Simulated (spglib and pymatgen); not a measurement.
An unreduced description of a crystal follows.

```yaml
crystal:
  lattice:
    - [6.83638, 0.00000, 0.00000]
    - [6.83638, -12.60294, 0.00000]
    - [6.83638, 0.00000, -5.30358]
  atoms:
    - { symbol: Ba, position: [0.93932, 0.61033, 0.46443] }
    - { symbol: Ba, position: [0.01788, 0.11033, 0.96443] }
    - { symbol: Ba, position: [0.90286, 0.64679, 0.96443] }
    - { symbol: Ba, position: [0.98142, 0.14679, 0.46443] }
    - { symbol: Cl, position: [0.39855, 0.77316, 0.46443] }
    - { symbol: Cl, position: [0.52219, 0.98396, 0.46443] }
    - { symbol: Cl, position: [0.68775, 0.48396, 0.96443] }
    - { symbol: Cl, position: [0.23299, 0.27316, 0.96443] }
    - { symbol: Co, position: [0.96037, 0.87856, 0.46443] }
    - { symbol: Co, position: [0.46037, 0.37856, 0.96443] }
    - { symbol: O, position: [0.71954, 0.77520, 0.71903] }
    - { symbol: O, position: [0.52202, 0.48192, 0.70983] }
    - { symbol: O, position: [0.20120, 0.98192, 0.20983] }
    - { symbol: O, position: [0.69200, 0.98192, 0.71903] }
    - { symbol: O, position: [0.22874, 0.77520, 0.20983] }
    - { symbol: O, position: [0.39261, 0.54886, 0.46443] }
    - { symbol: O, position: [0.01282, 0.48192, 0.21903] }
    - { symbol: O, position: [0.23321, 0.70826, 0.96443] }
    - { symbol: O, position: [0.90792, 0.27520, 0.70983] }
    - { symbol: O, position: [0.52813, 0.20826, 0.46443] }
    - { symbol: O, position: [0.39872, 0.27520, 0.21903] }
    - { symbol: O, position: [0.68753, 0.04886, 0.96443] }
    - { symbol: Se, position: [0.65024, 0.44487, 0.46443] }
    - { symbol: Se, position: [0.28286, 0.81225, 0.96443] }
    - { symbol: Se, position: [0.63788, 0.94487, 0.96443] }
    - { symbol: Se, position: [0.27050, 0.31225, 0.46443] }
```

What is the symmetry of this crystal? Give space group, standard cell and sites.

Orthorhombic, point group mmm, Pearson symbol oP26; the primitive cell holds 26 atoms. Sites, in one of the equivalent choices of origin:

Space group Pnnm (No. 58); a = 6.836 Å, b = 12.603 Å, c = 5.304 Å, α = 90.00°, β = 90.00°, γ = 90.00°

| atom | site | symmetry | x | y | z |
|---|---|---|---|---|---|
| Ba | 4g | ..m | 0.2893 | 0.2682 | 0.0000 |
| Co | 2a | ..2/m | 0.0000 | 0.0000 | 0.0000 |
| Se | 4g | ..m | 0.2438 | 0.0663 | 0.5000 |
| Cl | 4g | ..m | 0.6672 | 0.1054 | 0.0000 |
| O | 4g | ..m | 0.1025 | 0.6703 | 0.0000 |
| O | 8h | 1 | 0.0896 | 0.1034 | 0.2546 |

The structure is the DFT-relaxed one (GGA, GGA+U or r2SCAN) of Materials Project entry mp-562762. Analysis: spglib and pymatgen, 0.01 Å.
